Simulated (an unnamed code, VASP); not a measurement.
# Cross-check of TaAl2TeSe3 (1T-TaSeTe under Al2Se2, AA') between VASP and the unnamed code, part 2 of 2

Wanted: the spread between two codes on one cell, functional and k mesh. The structure shown is the start of the unnamed-code relaxation below; VASP solves that cell, so the two are compared at the walk's first step.

VASP 6.6.1 and the unnamed code.

So far: The starting structure; the unnamed code: relaxation, PBE with D4.

### 3. VASP: single point, PBE with D4, start cell

Level of this step: PBE with D4, zero-moment start; plane waves and PAW (Te, Ta_pv, Se, Al) (VASP).

The same cell, functional, mesh and smearing now go to VASP, with its own data sets.

Lines of VASP's logs that name or quote its potential files are left out.

Contents of INCAR:

```
SYSTEM = TaAl2TeSe3
PREC = Accurate
ENCUT = 400
EDIFF = 1E-06
NELM = 200
ISMEAR = -1
SIGMA = 0.05
LREAL = .FALSE.
ALGO = Normal
GGA = PE
IVDW = 13
NBANDS = 31
ISPIN = 2
MAGMOM = 0 -0 0 -0 0 0 -0
LASPH = .TRUE.
LMAXMIX = 4
LORBIT = 11
LWAVE = .FALSE.
LCHARG = .FALSE.
ISIF = 2
LDIPOL = .TRUE.
IDIPOL = 3
DIPOL = 0.5 0.5 0.506
LVHAR = .TRUE.
GGA_COMPAT = .FALSE.
NELMDL = -8
KPAR = 2
```

Contents of POSCAR:

```
TaAl2TeSe3
1.0
    3.8170220000      0.0000000000      0.0000000000
   -1.9085110000      3.3056380000      0.0000000000
    0.0000000000      0.0000000000     53.4010130000
Te Ta Se Al
1 1 3 2
Direct
    0.6666666162      0.3333332325      0.3951235906
    0.0000000000      0.0000000000      0.4311504540
    0.3333333838      0.6666667675      0.4618001909
    0.0000000000      0.0000000000      0.5198515242
    0.0000000000      0.0000000000      0.6048764094
    0.3333333838      0.6666667675      0.5397052299
    0.3333333838      0.6666667675      0.5850227223
```

Contents of KPOINTS:

```
Automatic mesh
0
Gamma
12 12 1
0 0 0
```

PAW data sets: Te, Ta_pv, Se and Al (PBE family, release 64).

The run is started by

```sh
$ mpirun -np 2 vasp_std
```

Numbers of over 12 decimals in the logs are rounded to 6 here.

What it wrote:

```text
[banner, memory and clock lines left out]
running    2 mpi-ranks, on    1 nodes
 distrk:  each k-point on    1 cores,    2 groups
 distr:  one band on    1 cores,    1 groups

 POSCAR found type information on POSCAR TeTaSeAl
 POSCAR found :  4 types and       7 ions
 LDA part: xc-table for (Slater+PW92), standard interpolation
|                                                                             |
|           W    W    AA    RRRRR   N    N  II  N    N   GGGG   !!!           |
|           W    W   A  A   R    R  NN   N  II  NN   N  G    G  !!!           |
|           W    W  A    A  R    R  N N  N  II  N N  N  G       !!!           |
|           W WW W  AAAAAA  RRRRR   N  N N  II  N  N N  G  GGG   !            |
|           WW  WW  A    A  R   R   N   NN  II  N   NN  G    G                |
|           W    W  A    A  R    R  N    N  II  N    N   GGGG   !!!           |
|                                                                             |
|     One of the lattice vectors is very long (>50 A), but AMIN is rather     |
|     large. This can spoil convergence since charge sloshing might occur     |
|     along the long lattice vector. If problems with convergence are         |
|     observed, try to decrease AMIN to a smaller value (e.g. 0.01).          |
|     Note: This warning only applies if the self-consistency cycle is        |
|     used.                                                                   |
|                                                                             |

 POSCAR, INCAR and KPOINTS ok, starting setup
 FFT: planning ... GRIDC
 FFT: planning ... GRID_SOFT
 FFT: planning ... GRID
 WAVECAR not read
 entering main loop
       N       E                     dE             d eps       ncg     rms          rms(c)
DAV:   1     0.212245014575E+03    0.21225E+03   -0.13151E+04  2876   0.746E+02
DAV:   2    -0.839335594351E+01   -0.22064E+03   -0.21369E+03  3440   0.157E+02
DAV:   3    -0.377339715119E+02   -0.29341E+02   -0.29014E+02  3027   0.561E+01
DAV:   4    -0.387427795602E+02   -0.10088E+01   -0.10031E+01  3332   0.123E+01
DAV:   5    -0.387633803743E+02   -0.20601E-01   -0.20574E-01  3439   0.166E+00
DAV:   6    -0.387639273357E+02   -0.54696E-03   -0.54673E-03  3403   0.259E-01
DAV:   7    -0.387639509841E+02   -0.23648E-04   -0.23647E-04  3498   0.497E-02
DAV:   8    -0.387639518815E+02   -0.89732E-06   -0.89709E-06  3106   0.860E-03    0.126E+01
DAV:   9    -0.381482985639E+02    0.61565E+00   -0.19011E+01  2940   0.144E+01    0.780E+00
DAV:  10    -0.463717708621E+02   -0.82235E+01   -0.80883E+01  3512   0.251E+01    0.116E+01
DAV:  11    -0.378916154779E+02    0.84802E+01   -0.20345E+02  3752   0.188E+01    0.431E+00
DAV:  12    -0.371643593105E+02    0.72726E+00   -0.13404E+01  3001   0.891E+00    0.298E+00
DAV:  13    -0.369845741566E+02    0.17979E+00   -0.92404E-01  3084   0.351E+00    0.177E+00
DAV:  14    -0.369445377698E+02    0.40036E-01   -0.78683E-02  3103   0.115E+00    0.117E+00
[...]
DAV:  33    -0.368658225343E+02    0.26958E-06   -0.16722E-05  2853   0.144E-02    0.100E-01
DAV:  34    -0.368658269448E+02   -0.44105E-05   -0.10822E-05  3100   0.231E-02    0.104E-01
DAV:  35    -0.368658179596E+02    0.89851E-05   -0.85102E-06  2859   0.226E-02    0.948E-02
DAV:  36    -0.368658121639E+02    0.57957E-05   -0.23460E-05  3122   0.283E-02    0.707E-02
DAV:  37    -0.368658117354E+02    0.42852E-06   -0.19707E-05  2856   0.157E-02    0.526E-02
DAV:  38    -0.368658103610E+02    0.13744E-05   -0.24006E-06  2395   0.118E-02    0.483E-02
DAV:  39    -0.368658122227E+02   -0.18617E-05   -0.43727E-06  2916   0.157E-02    0.307E-02
DAV:  40    -0.368658130648E+02   -0.84213E-06   -0.27152E-06  2688   0.844E-03
   1 F= -.38864785E+02 E0= -.38855501E+02  d E =-.185681E-01  mag=    -0.0000
```

Hardware: 2 MPI ranks of Intel Xeon Platinum 8259CL at 2.50GHz (Skylake/Cascade Lake), shared host.

Parts of OUTCAR (step 3):

```text
ion  position               nearest neighbor table
   1  0.667  0.333  0.395-   2 2.93   2 2.93   2 2.93
   2  0.000  0.000  0.431-   3 2.75   3 2.75   3 2.75   1 2.93   1 2.93   1 2.93
   3  0.333  0.667  0.462-   2 2.75   2 2.75   2 2.75
   4  0.000  0.000  0.520-   6 2.45   6 2.45   6 2.45
   5  0.000  0.000  0.605-   7 2.45   7 2.45   7 2.45
   6  0.333  0.667  0.540-   7 2.42   4 2.45   4 2.45   4 2.45
   7  0.333  0.667  0.585-   6 2.42   5 2.45   5 2.45   5 2.45

  LATTYP: Found a hexagonal cell.
 ALAT       =     3.8170220000
 C/A-ratio  =    13.9902292939

 Subroutine GETGRP returns: Found  6 space group operations
 (whereof  6 operations were pure point group operations)

The static configuration has the point symmetry C_3v.

 Found     19 irreducible k-points:

   k-points           NKPTS =     19   k-points in BZ     NKDIM =     19   number of bands    NBANDS=     31

   dimension x,y,z NGX =    28 NGY =   28 NGZ =  350
   dimension x,y,z NGXF=    56 NGYF=   56 NGZF=  700

   ENCUT  =  400.0 eV  29.40 Ry    5.42 a.u.   6.22  6.22 87.08*2*pi/ulx,y,z

   NELECT =      41.0000    total number of electrons

 k-points in reciprocal lattice and weights: Automatic mesh
   0.00000000  0.00000000  0.00000000       0.007
   0.08333333  0.00000000  0.00000000       0.042
   0.16666667 -0.00000000  0.00000000       0.042
   0.25000000  0.00000000  0.00000000       0.042
   0.33333333  0.00000000  0.00000000       0.042
   0.41666667 -0.00000000  0.00000000       0.042
   0.50000000  0.00000000  0.00000000       0.021
   0.08333333  0.08333333  0.00000000       0.042
   0.16666667  0.08333333  0.00000000       0.083
[...]
0.33333333  0.25000000  0.00000000       0.083
   0.33333333  0.33333333  0.00000000       0.014

 dipolmoment           0.000000      0.000000      0.025371 electrons x Angstroem

 average (electrostatic) potential at core
       1 -96.6205       2 -46.3719       3 -60.6614       4 -60.7935       5 -60.7783
       6 -83.0068       7 -83.0134

 E-fermi :  -2.1377

 spin component 1
 k-point     1 :       0.0000    0.0000    0.0000
  band No.  band energies     occupation
    ...
     16      -4.3172      1.00000
     17      -4.2858      1.00000
     18      -3.0332      1.00000
     19      -2.1462      0.54247
     20      -2.1462      0.54247
     21      -2.0671      0.19594
     22      -2.0671      0.19594
     23      -1.8921      0.00730
     24      -0.5735      0.00000
     25      -0.0195      0.00000
    ...

 k-point     2 :       0.0833    0.0000    0.0000
  band No.  band energies     occupation
    ...
     16      -4.4039      1.00000
     17      -4.0155      1.00000
     18      -3.0290      1.00000
     19      -2.9453      1.00000
     20      -2.6211      0.99994
     21      -2.0593      0.17249
     22      -1.6026      0.00002
     23      -1.4541      0.00000
     24      -0.1356      0.00000
     25       0.3180      0.00000
    ...

 k-point     3 :       0.1667   -0.0000    0.0000
  band No.  band energies     occupation
    ...
     17      -4.1985      1.00000
     18      -3.7728      1.00000
     19      -3.0489      1.00000
     20      -2.9516      1.00000
     21      -2.2420      0.88950
     22      -1.2155      0.00000
     23      -1.1772      0.00000
     24       0.0420      0.00000
     25       0.2294      0.00000
     26       0.5632      0.00000
    ...

 k-point     4 :       0.2500    0.0000    0.0000
  band No.  band energies     occupation
    ...
     17      -4.7755      1.00000
     18      -3.8959      1.00000
     19      -3.3204      1.00000
     20      -3.1370      1.00000
     21      -2.5156      0.99948
     22      -1.0264      0.00000
     23      -0.9988      0.00000
     24      -0.5349      0.00000
     25       0.2458      0.00000
     26       0.5458      0.00000
    ...

 k-point     5 :       0.3333    0.0000    0.0000
  band No.  band energies     occupation
    ...
     17      -4.8574      1.00000
     18      -4.2490      1.00000
     19      -3.5091      1.00000
     20      -3.4278      1.00000
     21      -2.7474      0.99999
     22      -1.0524      0.00000
     23      -0.8893      0.00000
     24      -0.7290      0.00000
     25       0.0305      0.00000
     26       0.7849      0.00000
    ...

 k-point     6 :       0.4167   -0.0000    0.0000
  band No.  band energies     occupation
    ...
     17      -4.7656      1.00000
     18      -4.5142      1.00000
     19      -3.9691      1.00000
     20      -3.4467      1.00000
     21      -2.8790      1.00000
     22      -1.2645      0.00000
     23      -0.8105      0.00000
     24      -0.5518      0.00000
     25      -0.2122      0.00000
     26       0.8353      0.00000
    ...

  DFT-D4 for vdW energy calculation

  Edisp (eV):   -1.99897

  Total      -6.48331    -6.48331    -1.32562    -0.00000     0.00000     0.00000
  in kB     -15.41621   -15.41621    -3.15209    -0.00000     0.00000     0.00000
  external pressure =      -11.33 kB  Pullay stress =        0.00 kB

  energy-cutoff  :      400.00
  volume of cell :      673.80
      direct lattice vectors                 reciprocal lattice vectors
     3.817022000  0.000000000  0.000000000     0.261984343  0.151256732  0.000000000
    -1.908511000  3.305638000  0.000000000     0.000000000  0.302513463  0.000000000
     0.000000000  0.000000000 53.401013000     0.000000000  0.000000000  0.018726237

 POSITION                                       TOTAL-FORCE (eV/Angst)
 -----------------------------------------------------------------------------------
      1.90851      1.10188     21.10000         0.000000      0.000000      1.379291
      0.00000      0.00000     23.02387        -0.000000      0.000000      0.167248
      0.00000      2.20376     24.66060         0.000000      0.000000     -1.564890
      0.00000      0.00000     27.76060        -0.000000      0.000000     -0.508787
      0.00000      0.00000     32.30101        -0.000000      0.000000      0.557942
      0.00000      2.20376     28.82081        -0.000000      0.000000     -0.593152
      0.00000      2.20376     31.24081        -0.000000     -0.000000      0.562349
 -----------------------------------------------------------------------------------
    total drift:                               -0.000000     -0.000009      0.000675

  FREE ENERGIE OF THE ION-ELECTRON SYSTEM (eV)
  ---------------------------------------------------
  free  energy   TOTEN  =       -38.8647845820 eV

  energy  without entropy=      -38.8462164767  energy(sigma->0) =      -38.85550053

 vacuum level on the upper side and lower side of the slab         2.579         2.215

 total charge
# of ion       s       p       d       tot
------------------------------------------
    1        1.382   1.951   0.039   3.372
    2        0.274   6.107   2.131   8.512
    3        1.470   2.288   0.036   3.794
    4        1.454   2.437   0.028   3.919
    5        1.451   2.442   0.027   3.920
    6        0.424   0.368   0.000   0.792
    7        0.424   0.368   0.000   0.792
--------------------------------------------------
tot          6.880  15.961   2.261  25.101

 magnetization (x)
# of ion       s       p       d       tot
------------------------------------------
    1        0.000   0.000  -0.000   0.000
    2       -0.000  -0.000  -0.000  -0.000
    3       -0.000  -0.000  -0.000  -0.000
    4        0.000  -0.000   0.000  -0.000
    5        0.000   0.000  -0.000   0.000
    6        0.000   0.000   0.000   0.000
    7       -0.000  -0.000   0.000  -0.000
--------------------------------------------------
tot          0.000   0.000  -0.000  -0.000

[... 4 further parts left out ...]
```

### 4. Side by side

Known differences besides the potentials themselves: the unnamed code cuts the interaction across the vacuum, VASP repeats the sheet with a dipole correction (LDIPOL); the data sets hold 83 valence electrons in the unnamed code (on its default PAW (the set named soft_2) files) and 41 in VASP; the cutoff is 420 eV in the unnamed code and 400 eV in VASP. Total energies have different zeros and are not compared.

Forces (eV/Å; atoms numbered as in POSCAR):

```
atom       unnamed x, y, z          VASP x, y, z
 Te1   0.000, 0.000, 1.390   0.000, 0.000, 1.379
 Ta2   0.000, 0.000, 0.168   0.000, 0.000, 0.167
 Se3  0.000, 0.000, -1.571  0.000, 0.000, -1.565
 Se4  0.000, 0.000, -0.507  0.000, 0.000, -0.509
 Se5   0.000, 0.000, 0.554   0.000, 0.000, 0.558
 Al6  0.000, 0.000, -0.594  0.000, 0.000, -0.593
 Al7   0.000, 0.000, 0.560   0.000, 0.000, 0.562
```

The forces differ by 3.0 meV/Å r.m.s., which is 0.6 % of the r.m.s. force of 0.517 eV/Å (both taken over all components). VASP's last cycles still show a density residual of 3e-03, so its state may not be settled. Moments aren't recorded for both runs of this pair, so they may hold unlike magnetic states. Where the cell holds vacuum, a pressure given here is an average over it and none of the material.

### 5. Summary of results

* r.m.s. force difference (single point, PBE with D4, start cell): 0.58 % of the r.m.s. force

The r.m.s. force difference is 0.58 % of the r.m.s. force (single point, PBE with D4, start cell), within the 3 % picked in this series as the mark of a large difference. The data sets hold unlike numbers of valence electrons (83 in the unnamed code and 41 in VASP), so part of the differences may come from the potentials. How closely two codes agree says nothing of how well the functional describes the real material.

[Lines on the potential files, build, host, timing and source positions are cut from VASP's logs without a mark.]

[Logs are printed without paths, hosts, clocks, repeated set-up lines and the standing remarks that a program may print on its own settings, such as how far it seeks lower states.]

[Hosts, paths, dates, database ids (printed as entryN), source tags and the programs' standing remarks are cut or masked in the printed files.]

[VASP runs that did not converge can be left out without a line of their own.]
